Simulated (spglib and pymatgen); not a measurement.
Space group P6₃ (No. 173); a = b = 9.7815 Å, c = 6.1151 Å, α = β = 90.00°, γ = 120.00°

```csv
atom,site,symmetry,x,y,z
Sm,6c,1,0.3729,0.2281,0.2354
Al,2b,3..,0.3333,0.6667,0.1617
Ni,2a,3..,0.0000,0.0000,0.0314
S,6c,1,0.0913,0.2290,0.3027
S,6c,1,0.0943,0.5759,0.0102
S,2b,3..,0.6667,0.3333,0.0259
```

Question: Generate every atomic position in the conventional cell.

Answer: 24 atoms, in fractional coordinates:

```tsv
atom	x	y	z
Sm	0.1448	0.3729	0.7354
Sm	0.2281	0.8552	0.7354
Sm	0.3729	0.2281	0.2354
Sm	0.6271	0.7719	0.7354
Sm	0.7719	0.1448	0.2354
Sm	0.8552	0.6271	0.2354
Al	0.3333	0.6667	0.1617
Al	0.6667	0.3333	0.6617
Ni	0.0000	0.0000	0.0314
Ni	0.0000	0.0000	0.5314
S	0.0913	0.2290	0.3027
S	0.1377	0.9087	0.3027
S	0.2290	0.1377	0.8027
S	0.7710	0.8623	0.3027
S	0.8623	0.0913	0.8027
S	0.9087	0.7710	0.8027
S	0.0943	0.5759	0.0102
S	0.4241	0.5184	0.0102
S	0.4816	0.9057	0.0102
S	0.5184	0.0943	0.5102
S	0.5759	0.4816	0.5102
S	0.9057	0.4241	0.5102
S	0.3333	0.6667	0.5259
S	0.6667	0.3333	0.0259
```

Structure: Materials Project mp-1192334, relaxed with DFT. (spglib and pymatgen; tolerance 0.01 Å.)
